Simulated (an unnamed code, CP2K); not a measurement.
## One structure in several programs: La2CdNi2 (P1, 5 atoms in the cell)

Self-consistent single point.

```
CELL_PARAMETERS angstrom
      2.00259    -7.46682     0.00000
      2.00259     7.46682     0.00000
      0.00000     0.00000     3.84018
ATOMIC_POSITIONS crystal
  La 0.63265 0.36114 0.49340
  La 0.36622 0.63907 0.50186
  Cd 0.00025 0.00027 0.99647
  Ni 0.79554 0.20033 0.00351
  Ni 0.20534 0.79919 0.00477
```

All programs got the same cell, k-point mesh and kind of occupations (in the unnamed code's words: kpoints.mp_grid.grid = 4 4 4; scf.occupations.method = fermi_dirac; scf.occupations.width = 0.0073 Ry); potentials, basis and cutoffs are each program's usual ones.

| code | model | pressure (GPa) | cutoff |
|---|---|---|---|
| CP2K | PBEsol, GPW, DZVP-MOLOPT-SR-GTH basis, GTH-PBE potentials (GTH_POTENTIALS) | -1.60 | grid 600 Ry |
| unnamed code | PBEsol, PAW files made with PBE | -2.71 | default |

The spread over the programs that give each value: pressure within 1.11 GPa.

The starting cell comes from a database of computed structures (which also holds hypothetical and non-ambient phases and stackings), without a prior relaxation at this level. Its atoms were displaced at random from the sites of space group no. 65. On the unnamed code's run: Spin polarisation is off. Without a gap this mesh is coarse (it stands for a supercell whose shortest vector is 15 Å).

Question: Why do the programs differ, and what cannot be compared?

Answer: Differences of this kind can come from the potentials, where these differ, and from what each basis and cutoff leave unconverged. The valence holds different numbers of electrons (CP2K 70, the unnamed code 78). The zero of total energies and Fermi levels follows the potentials and each program's conventions, so they are not compared here. CP2K uses small atom-centred bases, whose incompleteness enters pressures, forces and empty levels differently from a plane-wave cutoff. The unnamed code's pressure is given at a fixed set of plane waves, as the other plane-wave codes print theirs. The unnamed code's smearing width was typed in Ry to four decimals, so it matches the others to a few per cent.

The shared mesh is coarse (it stands for a supercell whose shortest vector is 15 Å), so the values are not converged in it.

Left out of this page: Quantum ESPRESSO, ABINIT and FLEUR (stopped by limits of time or memory); Elk (failed or unconverged).

Keys are those of the unnamed code.
